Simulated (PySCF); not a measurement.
Gas-phase reaction: 2 SnH2F2 ⇌ SnF2 + SnH2 + 2 HF

Energies from PySCF (xtb for GFN2), thermal terms from the rigid-rotor harmonic-oscillator model, ideal gas at 1 bar. † marks an energy on the PBE0/def2-TZVP geometry and frequencies; other levels use their own. CCSD(T) freezes the core. All species are closed-shell singlets. Sn: scalar-relativistic def2 core potential, no spin-orbit coupling. SnH2F2, SnH2: computed as isolated molecules; such fragments, hydroxides, amides, oligomers or adducts are transient or little studied in the gas. CCSD(T) isn't extrapolated to the basis-set limit; its ΔH°(298 K) is 142.1 kJ in def2-SVP and 133.2 kJ in def2-TZVPP. The harmonic model lacks anharmonicity and excited electronic states, which grow with temperature; levels with a mode under 35 cm⁻¹ are left out.

```
level               ΔE electronic, kJ  ΔH°(298 K), kJ  ΔS°(298 K), J/K  ΔG°(1400 K), kJ
------------------  -----------------  --------------  ---------------  ---------------
CCSD(T)/def2-SVP†                 140             142              275             -231
GFN2-xTB                         -111            -102              259             -444
PBE/def2-SVP                      135             138              274             -232
PBE0/def2-TZVP                    135             138              275             -235
LDA/def2-TZVP†                    169             171              275             -202
ωB97X-V/def2-TZVP†                173             176              275             -197
```
ΔH° is lowest at GFN2-xTB and highest at ωB97X-V/def2-TZVP†. No reference value is set beside these.
